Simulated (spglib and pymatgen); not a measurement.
```cif
data_Ca4Cr4O16
_chemical_formula_sum 'Ca4 Cr4 O16'
_space_group_name_H-M_alt 'I41/amd :1'
_space_group_IT_number 141
_space_group_name_Hall 'I 4bw 2bw -1bw'
_cell_length_a 7.24394
_cell_length_b 7.24394
_cell_length_c 6.27186
_cell_angle_alpha 90.000
_cell_angle_beta 90.000
_cell_angle_gamma 90.000
loop_
_atom_site_label
_atom_site_type_symbol
_atom_site_symmetry_multiplicity
_atom_site_Wyckoff_symbol
_atom_site_fract_x
_atom_site_fract_y
_atom_site_fract_z
_atom_site_occupancy
Ca1 Ca 4 a 0.00000 0.00000 0.00000 1
Cr1 Cr 4 b 0.00000 0.00000 0.50000 1
O1 O 16 h 0.31980 0.00000 0.09001 1
```

Problem. How many optical modes are there at Γ, of which symmetry, and which show in IR and Raman spectra?

Solution. Point group 4/mmm, 12 atoms in the primitive cell, 36 modes. Γ = 2A1g + A2g + 4B1g + B2g + 5Eg + A1u + 4A2u + B1u + 2B2u + 5Eu. Acoustic: A2u + Eu. IR active: 3A2u + 4Eu. Raman active: 2A1g + 4B1g + B2g + 5Eg. Silent: A2g + A1u + B1u + 2B2u. (Labels as in phonopy's character tables, standard setting.)

Structure: Materials Project mp-19215, relaxed with DFT. By spglib and pymatgen, symprec 0.01 Å.
